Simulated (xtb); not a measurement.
Job for xtb: GFN1-xTB on TaP, 2S+1 = 1, a spin state set in the input, which need not be the lowest, a point of a bond scan (R = 1.959 Å).

```
$ xtb mol.xyz --gfn 1 --sp --chrg 0 --uhf 0
2

Ta     0.00000000     0.00000000     0.00000000
P      0.00000000     0.00000000     1.95923400
```

Program output:

```
[...]
           -------------------------------------------------
          |                Calculation Setup                |
           -------------------------------------------------



           -------------------------------------------------
          |                 G F N 1 - x T B                 |
           -------------------------------------------------

        Reference                      10.1021/acs.jctc.7b00118
      * Hamiltonian:
        H0-scaling (s, p, d)           1.850000    2.250000    2.000000
        zeta-weighting                 0.000000
      * Dispersion:
        s8                             2.400000
        a1                             0.630000
        a2                             5.000000
        s9                             0.000000
      * Repulsion:
        kExp                           1.500000
        rExp                           1.000000
      * Coulomb:
        alpha                          2.000000
        third order                    atomic
        anisotropic                    false
      * Halogen bond correction:
        rad-scale                      1.300000
        damping                        0.440000


          ...................................................
          :                      SETUP                      :
          :.................................................:
          :  # basis functions                  20          :
          :  # atomic orbitals                  18          :
          :  # shells                            6          :
          :  # electrons                        10          :
          :  # halogen bonds                     0          :
          :  max. iterations                   250          :
          :  Hamiltonian                  GFN1-xTB          :
          :  restarted?                      false          :
          :  GBSA solvation                  false          :
          :  PC potential                    false          :
          :  electronic temp.          300.0000000     K    :
          :  accuracy                    1.0000000          :
          :  -> integral cutoff          0.2500000E+02      :
          :  -> integral neglect         0.1000000E-07      :
          :  -> SCF convergence          0.1000000E-05 Eh   :
          :  -> wf. convergence          0.2000000E-04 e    :
          :  Broyden damping             0.4000000          :
          :  net charge                          0          :
          :  unpaired electrons                  0          :
          ...................................................

 iter      E             dE          RMSdq      gap      omega  full diag
   1     -0.0888736 -0.888736E-01  0.414E+01    0.05       0.0  T
   2     -3.9014175 -0.381254E+01  0.472E+01    0.00       1.0  T
   3     -3.0882690  0.813148E+00  0.225E+01    0.00       1.0  T
   4     -4.2026384 -0.111437E+01  0.185E+01    0.00       1.0  T
   5     -3.9892632  0.213375E+00  0.259E+01    0.00       1.0  T
   6     -4.4396218 -0.450359E+00  0.803E+00    0.00       1.0  T
   7     -4.4181159  0.215058E-01  0.804E+00    0.00       1.0  T
   8     -4.4987944 -0.806785E-01  0.772E-01    0.00       1.0  T
   9     -4.4997873 -0.992847E-03  0.397E-01    0.00       1.0  T
  10     -4.4998318 -0.445286E-04  0.255E-01    0.00       1.0  T
  11     -4.4998885 -0.566927E-04  0.137E-02    0.00       5.2  T
  12     -4.4998885 -0.774846E-09  0.713E-03    0.00       9.9  T
  13     -4.4998885 -0.206661E-09  0.994E-04    0.00      71.1  T
  14     -4.4998885 -0.653227E-09  0.876E-05    0.00     807.1  T
  15     -4.4998885 -0.441069E-11  0.138E-06    0.00   51140.8  T

   *** convergence criteria satisfied after 15 iterations ***

         #    Occupation            Energy/Eh            Energy/eV
      -------------------------------------------------------------
         1        2.0000           -0.7622405             -20.7416
         2        2.0000           -0.4251560             -11.5691
         3        2.0000           -0.4251560             -11.5691
         4        2.0000           -0.4113150             -11.1925
         5        0.9998           -0.3723116             -10.1311 (HOMO)
         6        0.9998           -0.3723116             -10.1311 (LUMO)
         7        0.0004           -0.3642287              -9.9112
         8                         -0.2878977              -7.8341
         9                         -0.2878977              -7.8341
        10                         -0.1476892              -4.0188
       ...                                ...                  ...
        18                          1.3750559              37.4172
      -------------------------------------------------------------
                  HL-Gap            0.0000000 Eh            0.0000 eV
             Fermi-level           -0.3723120 Eh          -10.1311 eV

 SCC (total)                   0 d,  0 h,  0 min,  0.002 sec
 SCC setup                      ...        0 min,  0.000 sec (  3.064%)
 Dispersion                     ...        0 min,  0.000 sec (  1.113%)
 classical contributions        ...        0 min,  0.000 sec (  0.828%)
 integral evaluation            ...        0 min,  0.000 sec ( 24.637%)
 iterations                     ...        0 min,  0.001 sec ( 46.666%)
 molecular gradient             ...        0 min,  0.000 sec ( 21.230%)
 printout                       ...        0 min,  0.000 sec (  2.163%)

         :::::::::::::::::::::::::::::::::::::::::::::::::::::
         ::                     SUMMARY                     ::
         :::::::::::::::::::::::::::::::::::::::::::::::::::::
         :: total energy              -4.314949839750 Eh    ::
         :: gradient norm              0.722557948195 Eh/a0 ::
         :: HOMO-LUMO gap              0.000000000000 eV    ::
         ::.................................................::
         :: SCC energy                -4.499888486128 Eh    ::
         :: -> electrostatic           0.007152091736 Eh    ::
         :: repulsion energy           0.185469422965 Eh    ::
         :: dispersion energy         -0.000530776587 Eh    ::
         :: halogen bond corr.         0.000000000000 Eh    ::
         :: add. restraining           0.000000000000 Eh    ::
         :: total charge              -0.000000000038 e     ::
         :::::::::::::::::::::::::::::::::::::::::::::::::::::

           -------------------------------------------------
          |                Property Printout                |
           -------------------------------------------------

    * Orbital Energies and Occupations

         #    Occupation            Energy/Eh            Energy/eV
      -------------------------------------------------------------
         1        2.0000           -0.7622405             -20.7416
         2        2.0000           -0.4251560             -11.5691
         3        2.0000           -0.4251560             -11.5691
         4        2.0000           -0.4113150             -11.1925
         5        0.9998           -0.3723116             -10.1311 (HOMO)
         6        0.9998           -0.3723116             -10.1311 (LUMO)
         7        0.0004           -0.3642287              -9.9112
         8                         -0.2878977              -7.8341
         9                         -0.2878977              -7.8341
        10                         -0.1476892              -4.0188
        11                         -0.0508359              -1.3833
        12                         -0.0327901              -0.8923
        13                         -0.0327901              -0.8923
        14                         -0.0273833              -0.7451
        15                         -0.0273833              -0.7451
Note: The following floating-point exceptions are signalling: IEEE_UNDERFLOW_FLAG IEEE_DENORMAL
normal termination of xtb
        16                          0.1469550               3.9988
       ...                                ...                  ...
        18                          1.3750559              37.4172
      -------------------------------------------------------------
                  HL-Gap            0.0000000 Eh            0.0000 eV
             Fermi-level           -0.3723120 Eh          -10.1311 eV

  Mulliken/CM5 charges         n(s)   n(p)   n(d)
     1Ta    0.06895  0.50768   0.407  0.176  4.348
     2P    -0.06895 -0.50768   1.684  3.403 -0.018

Wiberg/Mayer (AO) data.
largest (>0.10) Wiberg bond orders for each atom

 ---------------------------------------------------------------------------
     #   Z sym  total        # sym  WBO       # sym  WBO       # sym  WBO
 ---------------------------------------------------------------------------
     1  73 Ta   3.323 --     2 P    3.323
     2  15 P    3.323 --     1 Ta   3.323
 ---------------------------------------------------------------------------

Topologies differ in total number of bonds
Writing topology from bond orders to xtbtopo.mol

 dipole moment from electron density (au)
     X       Y       Z
   0.0000  -0.0000  -2.3992  total (Debye):    6.098


           -------------------------------------------------
          | TOTAL ENERGY               -4.314949839750 Eh   |
          | GRADIENT NORM               0.722557948195 Eh/α |
          | HOMO-LUMO GAP               0.000000000000 eV   |
           -------------------------------------------------

------------------------------------------------------------------------
------------------------------------------------------------------------
 total:
 SCF:
```

The run finished.

Cost: about 0.020 core-seconds (a rough figure).
